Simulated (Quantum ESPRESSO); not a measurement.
**Electric field gradients in Sr₂MgH₆**

```xyz
9
Lattice="5.4754 0.0000 0.0000 -2.7377 4.7419 0.0000 0.0000 0.0000 4.1885" Properties=species:S:1:pos:R:3 pbc="T T T"
Sr     2.7377     1.5806     1.1038
Sr     0.0000     3.1612     3.0847
Mg     0.0000     0.0000     0.0000
H      2.7377     3.0676     3.2052
H      0.0000     1.6743     0.9832
H      1.4500     0.8371     3.2052
H      1.2878     3.9047     0.9832
H      4.0255     0.8371     3.2052
H     -1.2878     3.9047     0.9832
```
The geometry is a computed Materials Project entry, not a measured one. It is Sr2MgH6 in P-3m1; whether this form has been observed was not checked. Stability against distortions was not tested.

Computed: field gradients by the PAW reconstruction of the field gradient on a scalar-relativistic PBE ground state (a modified build of Quantum ESPRESSO, JTH datasets), 30 Ha, k-mesh 5×5×6 through Γ.

| site | site symmetry | Vzz (a.u.) | η_Q | ∣C_Q∣ (MHz) |
|---|---|---|---|---|
| Sr (atoms 1, 2) | 3m | -0.347 | 0.00 | 24.9 (⁸⁷Sr) |
| Mg (atom 3) | -3m | 0.103 | 0.00 | 4.83 (²⁵Mg) |
| H (atoms 4, 5, 6, 7, 8, 9) | m | 0.032 | 0.05 | 0.022 (²H) |

Quadrupole moments taken as inputs (sizes, barn, from the tables of PySCF and pymatgen): ⁸⁷Sr 0.305, ²⁵Mg 0.199, ²H 0.00286.

Convention: |Vzz| is the largest principal value, η_Q = (Vxx − Vyy)/Vzz, |C_Q| = |eQVzz/h|. Cores are frozen. Against all-electron runs on small test molecules, this scheme's |Vzz| missed by −3 to +1 % on H. Sr, Mg had no test against all-electron runs. Static lattice: thermal averaging is not included.
